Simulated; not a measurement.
Geometry (Å), basis def2-QZVPP:
```xyz
3

Pb     0.01868    -0.00787     0.25330
F      0.74588     1.44028    -1.17159
F     -0.91606    -1.36860    -1.13628
```

Output of a run of the program:

```
Functional definition: PBE0
integrals: 0.07 GiB planned
839 factors; their error is unknown
mean field: 0.99 GiB planned
mean field evaluation 1: about -10682.0971 eV, gradient 1.6e1 eV
mean field evaluation 2: about -10681.1210 eV, gradient 2.5e1 eV
mean field evaluation 4: about -10682.8489 eV, gradient 8.5e-1 eV
mean field evaluation 8: about -10682.9041 eV, gradient 3.9e-2 eV
mean field evaluation 16: about -10682.9041 eV, gradient 4.8e-5 eV
mean field -10682.90414212 eV, -392.5894860905 hartree, gradient 4.5e-5 eV, S^2 0.752775; 1 other end points of the search recorded, 0 dependent functions left out
reference -10682.90417816 eV, -392.5894874147 hartree; 21, 20 occupied and 175, 176 virtual orbitals, 839 factors
Total energy: -10682.90417816 eV, -392.5894874147 hartree
```

Task: Write an input that produces this run.

Result: Several could match; the one computed here: 
Input for the program:
```yaml
crystal:
  periodic: [false, false, false]
  atoms:
    - {symbol: Pb, position_ang: [0.01867915, -0.00786748, 0.25330356]}
    - {symbol: F, position_ang: [0.74587560, 1.44027966, -1.17159474]}
    - {symbol: F, position_ang: [-0.91606341, -1.36859816, -1.13628212]}
basis:
  gaussian:
    orbitals: def2-QZVPP.json
hamiltonian:
  xc: {name: PBE0}
total_charge: -1
magnetization: {spin_polarized: true, initial_magnetization: 1}
```
A basis named .json is the Basis Set Exchange file of that set.
